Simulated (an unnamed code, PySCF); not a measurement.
Gas-phase reaction (SMILES): [CH3][Ge]([CH3])([CH3])[F] [fluoro(trimethyl)germane] + F (HF) -> [CH3][Ge]([CH3])([F])[F] [difluoro(dimethyl)germane] + C (CH4); hydrogen fluoride cleaves one Ge-C bond, a model of a ligand-exchange step.

Each molecule is optimised on its own at B3LYP-D3(BJ)/def2-TZVP (unnamed code). Cores are frozen in the correlated levels unless marked. No spin-orbit coupling. Frozen are the shells of the preceding noble gas and the d and f shells that filled before the atom's block. Non-relativistic. CBS(X,Y): correlation extrapolated as X^-3; Hartree-Fock from the larger set. Thermal terms are rigid-rotor harmonic-oscillator values from B3LYP-D3(BJ) frequencies (PySCF) at 298.15 K and 1 atm. 1 Eh = 627.5095 kcal/mol.

```json
[
 {"species": "[CH3][Ge]([CH3])([CH3])[F]", "E, CCSD(T)/CBS(cc-pVTZ,cc-pVQZ) (unnamed code) (Eh)": "-2294.95877", "E, r2SCAN-D4/def2-TZVPD (unnamed code + dftd4) (Eh)": "-2296.62038", "H - E (Eh)": "0.12154", "G - E (Eh)": "0.07886"},
 {"species": "F (HF)", "E, CCSD(T)/CBS(cc-pVTZ,cc-pVQZ) (unnamed code) (Eh)": "-100.39146", "E, r2SCAN-D4/def2-TZVPD (unnamed code + dftd4) (Eh)": "-100.44728", "H - E (Eh)": "0.01259", "G - E (Eh)": "-0.00713"},
 {"species": "[CH3][Ge]([CH3])([F])[F]", "E, CCSD(T)/CBS(cc-pVTZ,cc-pVQZ) (unnamed code) (Eh)": "-2354.93207", "E, r2SCAN-D4/def2-TZVPD (unnamed code + dftd4) (Eh)": "-2356.60771", "H - E (Eh)": "0.08663", "G - E (Eh)": "0.04561"},
 {"species": "C (CH4)", "E, CCSD(T)/CBS(cc-pVTZ,cc-pVQZ) (unnamed code) (Eh)": "-40.45816", "E, r2SCAN-D4/def2-TZVPD (unnamed code + dftd4) (Eh)": "-40.49957", "H - E (Eh)": "0.04840", "G - E (Eh)": "0.02728"}
]
```

Question: Work out ΔE and ΔH, ΔG, ΔS and the equilibrium constant at 298.15 K at the first level, then ΔH at the second.

Answer: 
1. ΔE = [(-2354.93207) + (-40.45816)] - [(-2294.95877) + (-100.39146)] = -0.04000 Eh = -25.1 kcal/mol at CCSD(T)/CBS(cc-pVTZ,cc-pVQZ).
2. The terms H - E add up to 0.00090 Eh, so ΔH = (-0.04000 + (0.00090))×627.5095 = -24.5 kcal/mol.
3. The terms G - E add up to 0.00116 Eh, so ΔG = -24.4 kcal/mol, and ΔS = (0.00090 - (0.00116))×627509.5/298.15 = -0.5 cal/(mol K).
4. log10 K = -ΔG/(RT ln 10) = 17.9, with RT ln 10 = 1.3642 kcal/mol.
5. At r2SCAN-D4/def2-TZVPD the same steps give ΔE = -24.9 and ΔH = -24.3 kcal/mol, a shift of +0.2 from the first level.
6. These values are not checked against measurement here, since the tables used lack a sound gas-phase enthalpy of formation for at least one species.
